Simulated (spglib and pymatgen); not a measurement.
Space group Pnma (No. 62); a = 6.159 Å, b = 4.470 Å, c = 5.266 Å, α = β = γ = 90.00°

```json
[
 {"atom": "Zr", "site": "4c", "symmetry": ".m.", "x": "0.1769", "y": "0.2500", "z": "0.1415"},
 {"atom": "Rh", "site": "4c", "symmetry": ".m.", "x": "0.0460", "y": "0.2500", "z": "0.6700"}
]
```

Q: Describe the stacking of atomic layers parallel to (010) and the surface mesh of an ideal cut.

A: Surface mesh 5.266 Å × 6.159 Å, angle 90.0°, area 32.43 Å². The stacking repeats (up to a lateral shift) every 4.470 Å. Layers (atoms within 0.1 Å grouped), per mesh:

```json
[
 {"layer": "1", "height (Å)": "0.00", "atoms": "Rh2 Zr2", "gap to next (Å)": "2.24"},
 {"layer": "2", "height (Å)": "2.24", "atoms": "Rh2 Zr2", "gap to next (Å)": "2.24"}
]
```

The structure is the DFT-relaxed one (GGA, GGA+U or r2SCAN) of Materials Project entry mp-669917. Worked out with spglib and pymatgen to 0.01 Å.
